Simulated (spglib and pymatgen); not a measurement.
Simulated powder pattern, Co Kα, λ = 1.79026 Å (kinematic, ideal powder, no thermal factors, no anomalous dispersion; the 14 strongest lines at most, above 1 %, up to 2θ = 90°):

| 2θ (°) | I/Imax (%) |
|---|---|
| 29.38 | 1.2 |
| 48.93 | 100 |
| 71.70 | 16 |

Q: Which structure gives this pattern?
A. Tc3Ge, Fm-3m (No. 225), a = b = c = 6.1139 Å, α = β = γ = 90.00°
B. ReTc3, P6₃/mmc (No. 194), a = b = 5.4918 Å, c = 4.4055 Å, α = β = 90.00°, γ = 120.00°
C. Ge9Pd25, P-3 (No. 147), a = b = 7.4091 Å, c = 10.6619 Å, α = β = 90.00°, γ = 120.00°
D. Tc2O7, Pbca (No. 61), a = 5.5149 Å, b = 13.7531 Å, c = 7.2739 Å, α = β = γ = 90.00°

A: A, Tc3Ge, Fm-3m (No. 225), a = b = c = 6.1139 Å, α = β = γ = 90.00°

Other candidates: ReTc3, DFT-relaxed, Materials Project mp-974492; Tc2O7, DFT-relaxed, Materials Project mp-27485; Ge9Pd25, DFT-relaxed, Materials Project mp-15843.

The structure is the DFT-relaxed one (GGA, GGA+U or r2SCAN) of Materials Project entry mp-1187385. By spglib and pymatgen, symprec 0.01 Å.
